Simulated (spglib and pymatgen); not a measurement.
**Eu(ZnP)₂: one structure**

```cif
data_EuP2Zn2
_chemical_formula_sum 'Eu1 Zn2 P2'
_space_group_name_H-M_alt 'P 1'
_space_group_IT_number 1
_cell_length_a 4.06419
_cell_length_b 4.06419
_cell_length_c 6.91073
_cell_angle_alpha 90.000
_cell_angle_beta 90.000
_cell_angle_gamma 120.000
loop_
_space_group_symop_operation_xyz
  'x, y, z'
loop_
_atom_site_label
_atom_site_type_symbol
_atom_site_fract_x
_atom_site_fract_y
_atom_site_fract_z
_atom_site_occupancy
Eu1 Eu 0.00000 0.00000 0.00000 1
Zn1 Zn 0.66667 0.33333 0.36594 1
Zn2 Zn 0.33333 0.66667 0.63406 1
P1 P 0.66667 0.33333 0.72977 1
P2 P 0.33333 0.66667 0.27023 1
```

Q: Determine the space group and list the independent atoms.

A: Trigonal, point group -3m, Pearson symbol hP5; the primitive cell holds 5 atoms. Sites, in one of the equivalent choices of origin:

Space group P-3m1 (No. 164); a = 4.0642 Å, b = 4.0642 Å, c = 6.9107 Å, α = 90.00°, β = 90.00°, γ = 120.00°

| atom | site | symmetry | x | y | z |
|---|---|---|---|---|---|
| Eu | 1a | -3m. | 0.0000 | 0.0000 | 0.0000 |
| Zn | 2d | 3m. | 0.6667 | 0.3333 | 0.3659 |
| P | 2d | 3m. | 0.3333 | 0.6667 | 0.2702 |

The structure is the DFT-relaxed one (GGA, GGA+U or r2SCAN) of Materials Project entry mp-1069383. By spglib and pymatgen, symprec 0.01 Å.
